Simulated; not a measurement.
## 1T-SbTeCl monolayer in a perpendicular field

Wanted: the out-of-plane response of the 1T-SbTeCl monolayer. A positive field points along +c.

Program: an electronic-structure code. Level of theory: plane-wave DFT, PBE-D3(BJ), built-in PAW. Results are calculated unless marked as measured.

Most raw output is cut from this account.

## 1. The structure

The cell holds 3 atoms: 1 Cl, 1 Sb and 1 Te. Cell: a = 4.120 Å, b = 4.120 Å, c = 36.779 Å, α = 90.0°, β = 90.0°, γ = 120.0°. Vacuum lies along c.

## 2. Relaxing the slab

The starting cell is a guess, so the in-plane lattice and the atoms are relaxed first, with the slab cut off from its images along the normal.

File input.yaml:

```yaml
crystal:
  lattice:
    - [4.12, 0.0, 0.0]
    - [-2.06, 3.5680246636, 0.0]
    - [0.0, 0.0, 36.778935238]
  atoms:
    - { symbol: Cl, position: [0.6666666667, 0.3333333333, 0.4608616288] }
    - { symbol: Sb, position: [0.0, 0.0, 0.4931253146] }
    - { symbol: Te, position: [0.3333333333, 0.6666666667, 0.5391383712] }
  periodic: [true, true, false]
kpoints:
  mp_grid: { grid: [12, 12, 1] }
hamiltonian:
  xc: pbe
  dispersion: d3bj
scf:
  occupations: { method: fermi_dirac, width: 0.05 }
  convergence: { dr2_threshold: 1.0e-09 }
relax:
  f_tol: 0.004
  max_steps: 90
  cell: {}
output:
  write_potential: true
  write_density: true
  volumetric_format: npy
```

Run with:

```console
> dft run input.yaml --threads 2 --pin off --max-ram 3072MiB --backend cpu --events-out ev --progress --plain --runs-dir out
```

Elapsed: 47 s, on 2 threads of Intel Xeon Platinum 8488C (Sapphire Rapids), shared host; peak memory 0.84 GiB; 92 s of CPU time.

The steps of the relaxation:

```csv
step,energy less that of the first step (eV),largest force component (eV/Å),volume (Å³)
1,0.0000,1.8365,540.66
2,-0.3689,0.5241,547.10
3,-0.4082,0.1592,543.37
4,-0.4094,0.0013,544.56
5*,-0.4095,0.0013,544.56
```

Relaxation steps marked * repeat the geometry before them on a plane-wave basis chosen anew for their cell, so energy and pressure can jump there.

The run keeps the 6 symmetry operations that it works with, so distortions that break them were not tested.

```csv
cell as run,before,after,change
a (Å),4.120,4.135,+0.4 %
b (Å),4.120,4.135,+0.4 %
```

The atoms that moved most (Å, along periodic axes as changes of fractional coordinates times the final cell, across vacuum about the mean position):

```csv
atom,dx,dy,dz,length
Cl1,0.000,0.000,-0.299,0.299
Te3,0.000,0.000,0.182,0.182
Sb2,0.000,0.000,0.117,0.117
```

The relaxed structure:

```cif
data_structure
_symmetry_space_group_name_H-M 'P 1'
_symmetry_Int_Tables_number 1
_cell_length_a 4.1348
_cell_length_b 4.1348
_cell_length_c 36.7789
_cell_angle_alpha 90.000
_cell_angle_beta 90.000
_cell_angle_gamma 120.000
_cell_volume 544.56
loop_
_atom_site_label
_atom_site_type_symbol
_atom_site_fract_x
_atom_site_fract_y
_atom_site_fract_z
_atom_site_occupancy
Cl1 Cl 0.66667 0.33333 0.45273 1
Sb2 Sb 0.00000 0.00000 0.49631 1
Te3 Te 0.33333 0.66667 0.54408 1
```

The lattice constant a goes from 4.120 to 4.135 Å.

## 3. Atoms held, field 0

A sawtooth potential applies the field, turning back in the middle of the vacuum. With the dipole correction the typed value is the field outside the slab. The induced dipole is small, so the SCF threshold is tight.

The cell differs from the one that the last finished run ended in (c 36.779 → 21.360 Å).

File input.yaml:

```yaml
crystal:
  lattice:
    - [4.1348436788, 0.0, 0.0]
    - [-2.0674218394, 3.5808796665, 0.0]
    - [0.0, 0.0, 21.3595912431]
  atoms:
    - { symbol: Cl, position: [0.6666666667, 0.3333333333, 0.4213563779] }
    - { symbol: Sb, position: [0.0, 0.0, 0.4963934087] }
    - { symbol: Te, position: [0.3333333333, 0.6666666667, 0.5786436221] }
kpoints:
  mp_grid: { grid: [12, 12, 1] }
  band_path:
    path: [[0, 0, 0], [0.5, 0, 0], [0.33333333, 0.33333333, 0], [0, 0, 0]]
    npoints: 16
hamiltonian:
  xc: pbe
  dispersion: d3bj
scf:
  occupations: { method: fermi_dirac, width: 0.02585 }
  convergence: { dr2_threshold: 1.0e-10 }
efield:
  axis: 3
  dipole_correction: true
  ramp_position: 0.97
  ramp_width: 0.06
  amplitude: 0
output:
  dos: { projected: true, e_range: [-6, 5] }
  write_potential: true
  write_density: true
  volumetric_format: npy
  elf: true
```

Wall time 9.5 s (2 threads); peak memory 0.66 GiB.

This step gave:

- gap on the k-mesh: 1.701 eV
- dipole along the normal: 0.09997 e·Å
- gap along the path: 1.674 eV
- smallest direct gap along the path: 2.013 eV
- step between the vacuum levels: -1.222 eV
- ionisation energy, upper face: 5.460 eV
- electron affinity, upper face: 3.786 eV
- ionisation energy, lower face: 6.681 eV
- gap, the smaller of path and mesh: 1.674 eV

Running mean over a fixed 2.5 Å (it still follows the layers) of the planar mean; the ramp of the sawtooth is left out. Table of electron's electrostatic potential energy less the Fermi level by z:

z (Å), electron's electrostatic potential energy less the Fermi level (eV) and a bar from the least value:
```
     2.97       5.82 ##############################
     3.41       5.82 ##############################
     3.86       5.82 ##############################
     4.15       5.82 ##############################
     4.60       5.82 ##############################
     5.04       5.82 ##############################
     5.49       5.82 ##############################
     5.93       5.81 ##############################
     6.23       5.80 ##############################
     6.67       5.72 ##############################
     7.12       5.35 #############################
     7.56       4.21 #########################
     8.01       2.60 ####################
     8.45       1.12 ################
     8.75       0.14 #############
     9.20      -1.62 ########
     9.64      -3.27 ###
    10.09      -4.00 
    10.53      -4.10 
    10.83      -4.02 
    11.27      -3.47 ##
    11.72      -2.77 ####
    12.16      -1.76 #######
    12.61      -0.35 ###########
    12.90       0.62 ##############
    13.35       1.85 ##################
    13.79       2.55 ####################
    14.24       3.47 #######################
    14.68       4.25 #########################
    15.13       4.50 ##########################
    15.43       4.55 ##########################
    15.87       4.59 ##########################
    16.32       4.59 ##########################
    16.76       4.60 ##########################
    17.21       4.60 ##########################
    17.50       4.60 ##########################
    17.95       4.60 ##########################
    18.39       4.60 ##########################
```

The density of states has structure finer than the step of the table below, so its rows give means over 0.2 eV, whole bins alone (the curve runs from -6 to 2.79 eV). Peaks (eV: height): -3.77: 8.28, -2.39: 15.7, -2.17: 25.9, -0.90: 8.65, 1.66: 7.53, 1.99: 9.98, 2.44: 11.7.

Density of states against energy, zero at the Fermi level of the run, which the smearing sets inside the gap; means over each step:

```csv
energy (eV),density of states (states/eV a cell)
-5.4,0
-5.2,0.386
-5.0,2.29
-4.8,2.80
-4.6,1.52
-4.4,2.16
-4.2,2.81
-4.0,3.63
-3.8,5.22
-3.6,3.26
-3.4,2.35
-3.2,1.88
-3.0,1.02
-2.8,0.0602
-2.6,1.93
-2.4,5.99
-2.2,5.68
-2.0,3.20
-1.8,1.79
-1.6,2.06
-1.4,2.37
-1.2,3.19
-1.0,3.55
-0.8,0.649
-0.6,0
-0.4,0
-0.2,0
0.0,0
0.2,0
0.4,0
0.6,0
0.8,0.0121
1.0,0.114
1.2,0.714
1.4,2.02
1.6,2.88
1.8,2.71
2.0,5.19
2.2,1.63
2.4,4.59
2.6,2.67
```

Projected DOS per atom over height of the atomic layer and energy from the Fermi level. Layers: Cl Sb Te from below.

Ten even steps from '0' (0.00 states/eV) to '9' (2.71 states/eV), each cell a mean:
```
184
053
173
031
000
000
000
000
000
224
224
114
619
404
200
610
942
531
321
221
000
000
```
Columns: height of the atomic layer (Å) from 9 to 12.4; rows upwards: energy from the Fermi level (eV) from -5.96 to 2.77.

Electronic bands along the path, in eV, zero at the Fermi level of the run, which the smearing sets inside the gap:

```csv
point,band 16,band 17,band 18,band 19,band 20,band 21,band 22,band 23
Γ,-2.89,-1.30,-1.20,-1.20,0.81,1.66,1.66,4.13
halfway,-3.41,-2.42,-1.64,-1.04,1.26,2.32,2.73,4.67
M,-3.76,-2.32,-1.94,-1.78,1.61,2.62,2.65,4.31
halfway,-3.94,-2.49,-2.20,-1.34,2.13,2.46,2.86,4.85
K,-4.38,-2.64,-2.16,-1.21,1.92,2.99,3.01,6.44
halfway,-3.32,-2.41,-2.05,-0.91,1.88,1.98,2.87,4.87
Γ,-2.89,-1.30,-1.20,-1.20,0.81,1.66,1.66,4.13
```

ELF in the ca plane at fractional y = 0.000, with atoms of Sb within 0.2 Å of it. It is the smooth field of the valence electrons, not physical close to the nuclei.

Values, 6 rows by 16 columns, each cell a mean:
```
0.00 0.00 0.00 0.00 0.01 0.12 0.36 0.14 0.29 0.12 0.03 0.00 0.00 0.00 0.00 0.00
0.00 0.00 0.00 0.01 0.12 0.26 0.28 0.36 0.48 0.48 0.23 0.03 0.00 0.00 0.00 0.00
0.00 0.00 0.00 0.03 0.35 0.67 0.31 0.19 0.56 0.66 0.51 0.09 0.00 0.00 0.00 0.00
0.00 0.00 0.00 0.03 0.31 0.60 0.27 0.24 0.56 0.65 0.46 0.08 0.00 0.00 0.00 0.00
0.00 0.00 0.00 0.00 0.06 0.15 0.32 0.35 0.41 0.36 0.14 0.02 0.00 0.00 0.00 0.00
0.00 0.00 0.00 0.00 0.00 0.15 0.35 0.07 0.27 0.08 0.02 0.00 0.00 0.00 0.00 0.00
```
Columns run along c (16.0 Å, from fractional 0.16 to 0.91 of the cell), rows up along a (4.1 Å). Atoms in or near the plane, at fractional coordinates: Sb at (0.50, 0.00).

Valence density in the ca plane at fractional y = 0.000, with atoms of Sb within 0.2 Å of it. It is the smooth field of the valence electrons, not physical close to the nuclei.

Ten steps, logarithmic in the rise over the least value, from '0' (0 e/Å³) to '9' (19 e/Å³), each cell a mean:
```
00000000000000000000024797421000000000000000
00000000000000000000013454311000000000000000
00000000000000000000011222211100000000000000
00000000000000000001111111111110000000000000
00000000000000000011111000111211000000000000
00000000000000000011111000112211000000000000
00000000000000000001111011111111000000000000
00000000000000000000111111111110000000000000
00000000000000000000012343211100000000000000
00000000000000000000013676421000000000000000
00000000000000000000125898521000000000000000
```
Columns run along c (16.0 Å, from fractional 0.08 to 0.83 of the cell), rows up along a (4.1 Å). Atoms in or near the plane, at fractional coordinates: Sb at (0.50, 0.00).

Electrostatic potential energy in the ca plane at fractional y = 0.000, with atoms of Sb within 0.2 Å of it. With pseudopotentials it is smooth inside the atoms' cores, unlike the true potential.

Ten even steps from '0' (-27 eV) to '9' (4 eV), each cell a mean:
```
99999999999999987300001689999999999999999999
99999999999999998510004789999999999999999999
99999999999999998764357888999999999999999999
99999999999999999887788878899999999999999999
99999999999999998998888777789999999999999999
99999999999999988999888766789999999999999999
99999999999999999888888777889999999999999999
99999999999999999876667888899999999999999999
99999999999999998631126789999999999999999999
99999999999999997400002689999999999999999999
99999999999999987200001689999999999999999999
```
Columns run along c (16.0 Å, from fractional 0.16 to 0.91 of the cell; values clipped at the 3rd and 97th percentile), rows up along a (4.1 Å). Atoms in or near the plane, at fractional coordinates: Sb at (0.50, 0.00).

The gap is 1.67 eV, with the valence edge 5.46 eV and the conduction edge 3.79 eV under the upper vacuum level. Spin-orbit coupling, left out in this run, matters for the bands of elements this heavy.

## 4. Single point, field 0.1 V/Å

input.yaml, as its differences from that of step 3:

```diff
@@ -25,5 +25,4 @@
   ramp_width: 0.06
-  amplitude: 0
+  amplitude: 0.1
 output:
-  dos: { projected: true, e_range: [-6, 5] }
   write_potential: true
@@ -31,2 +30 @@
   volumetric_format: npy
-  elf: true
```

The job ended after 10 s (2 threads; peak memory 0.61 GiB; 20 s of CPU time).

The dipole is 0.143 e·Å, 0.0429 e·Å from its value without field, and the gap 1.675 eV.

## 5. Single point, field -0.1 V/Å

input.yaml, as its differences from that of step 4:

```diff
@@ -25,3 +25,3 @@
   ramp_width: 0.06
-  amplitude: 0.1
+  amplitude: -0.1
 output:
```

Run time: 11 s. Hardware: 2 threads; peak memory 0.61 GiB.

The dipole is 0.0570 e·Å, -0.0430 e·Å from its value without field, and the gap 1.672 eV.

## 6. Response, atoms held

This step: plane-wave DFT, PBE-D3(BJ), built-in PAW; response to a field along the normal, atoms held.

The dipoles give the slope, and the difference of two potentials shows where the field is screened.

This step gave:

```yaml
equivalent_conductor_thickness_p_eps_0ae: 5.250 Å
distance_between_the_outer_atoms: 3.360 Å
```

Dipole of the cell against applied field:

```csv
applied field (V/Å),dipole of the cell (e·Å)
-0.1000,0.0570
0.0000,0.1000
0.1000,0.143
```

Local field over the applied field, running mean. From the potentials at -0.1 and 0.1 V/Å; running mean over 2.5 Å. Table of local field over applied field by z:

z (Å), local field over applied field and a bar:
```
      4.5      1.000 ##############################
      5.0      0.999 ##############################
      5.5      0.996 ##############################
      6.0      0.986 ##############################
      6.5      0.958 #############################
      7.0      0.889 ###########################
      7.5      0.768 #######################
      8.0      0.613 ##################
      8.5      0.444 #############
      9.0      0.288 ########
      9.5      0.170 ####
     10.0      0.095 ##
     10.5      0.050 #
     11.0      0.028 
     11.5      0.027 
     12.0      0.052 #
     12.5      0.138 ###
     13.0      0.283 ########
     13.5      0.456 #############
     14.0      0.633 ###################
     14.5      0.791 ########################
     15.0      0.902 ###########################
     15.5      0.960 #############################
     16.0      0.985 ##############################
     16.5      0.995 ##############################
     17.0      0.998 ##############################
```

Electrons, planar mean, per unit field. Induced electron density against z:

```csv
z (Å),induced electron density (e/Å³ per V/Å)
4.5,1.1e-6
5.0,4.2e-6
5.5,1.5e-5
6.0,5.6e-5
6.5,1.9e-4
7.0,5.7e-4
7.5,0.00154
8.0,0.00301
8.5,0.00260
9.0,0.00142
9.5,8.4e-4
10.0,-1.2e-5
10.5,3.3e-4
11.0,7.1e-4
11.5,-4.1e-5
12.0,-3.4e-4
12.5,-0.00105
13.0,-0.00192
13.5,-0.00337
14.0,-0.00249
14.5,-0.00122
15.0,-5.1e-4
15.5,-2.0e-4
16.0,-7.0e-5
16.5,-2.4e-5
17.0,-8.0e-6
```

The smaller of the gaps on the path and on the k-mesh, counted as 0 under 0.03 eV. The gap stays at 1.67 eV for applied field from -0.1 to 0.1 V/Å.

By hand: between -0.1 and 0.1 V/Å the dipole changes by 0.08591 e·Å, a slope of 0.4296 e·Å²/V. A perfect conductor of thickness t has p = ε₀AEt, so t = 180.95 × 0.4296 / 14.806 = 5.25 Å (e/ε₀ = 180.95 V·Å, A in Å²).

The induced dipole is that of a conductor 5.25 Å thick.

## 7. Outcome

| Property | Result |
| --- | --- |
| gap without field | 1.67 eV |
| ionisation energy, upper face | 5.46 eV |
| electron affinity, upper face | 3.79 eV |
| step between the vacuum levels | -1.22 eV |
| equivalent conductor thickness, atoms held | 5.25 Å |

The induced dipole equals that of a perfect conductor 5.25 Å thick, while the outer atoms lie 3.36 Å apart; an out-of-plane ε follows only once a thickness t is chosen, by 1 − 1/ε = 5.25 Å / t. The two faces differ: the vacuum level above lies 1.22 eV lower than the one below. The gap stays within 0.01 eV of 1.67 eV over the fields run, up to 0.1 V/Å in size. Semilocal functionals give gaps that are too small, and excitons are not included. Spin-orbit coupling is left out, which matters for the bands of elements this heavy.

[Logs are printed without paths, hosts, clocks, repeated set-up lines and the standing remarks that a program may print on its own settings, such as how far it seeks lower states.]

[Hosts, paths, dates, database ids (printed as entryN), source tags and the programs' standing remarks are cut or masked in the printed files.]

[Maps of the electrostatic potential energy from the program leave out the sawtooth potential of an applied field or a dipole correction, so their vacuum need not be flat; planar profiles and work functions include it.]

[The density of states shown here was stored with 400 of the rows of the run's finer table, so its peaks can read low, often by over a quarter, or be missed, and its means over a window can be off by a tenth or more.]
